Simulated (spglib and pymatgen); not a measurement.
# Pr$_{2}$FeGe$_{4}$ in Amm2

```cif
data_Fe2Ge8Pr4
_chemical_formula_sum 'Pr4 Fe2 Ge8'
_space_group_name_H-M_alt 'Amm2'
_space_group_IT_number 38
_space_group_name_Hall 'A 2 -2'
_cell_length_a 4.28299
_cell_length_b 4.33195
_cell_length_c 16.31380
_cell_angle_alpha 90.000
_cell_angle_beta 90.000
_cell_angle_gamma 90.000
loop_
_atom_site_label
_atom_site_type_symbol
_atom_site_symmetry_multiplicity
_atom_site_Wyckoff_symbol
_atom_site_fract_x
_atom_site_fract_y
_atom_site_fract_z
_atom_site_occupancy
Pr1 Pr 2 b 0.50000 0.50000 0.39539 1
Pr2 Pr 2 a 0.00000 0.00000 0.10205 1
Fe1 Fe 2 b 0.50000 0.50000 0.19486 1
Ge1 Ge 2 b 0.50000 0.50000 0.04981 1
Ge2 Ge 2 a 0.00000 0.00000 0.45006 1
Ge3 Ge 2 b 0.50000 0.50000 0.75267 1
Ge4 Ge 2 a 0.00000 0.00000 0.75017 1
```

Problem. How many optical modes are there at Γ, of which symmetry, and which show in IR and Raman spectra?

Solution. Point group mm2, 7 atoms in the primitive cell, 21 modes. Γ = 7A1 + 7B1 + 7B2. Acoustic: A1 + B1 + B2. IR active: 6A1 + 6B1 + 6B2. Raman active: 6A1 + 6B1 + 6B2. Silent: none. (Labels as in phonopy's character tables, standard setting.)

The structure is the DFT-relaxed one (GGA, GGA+U or r2SCAN) of Materials Project entry mp-1219958. (spglib and pymatgen; tolerance 0.01 Å.)
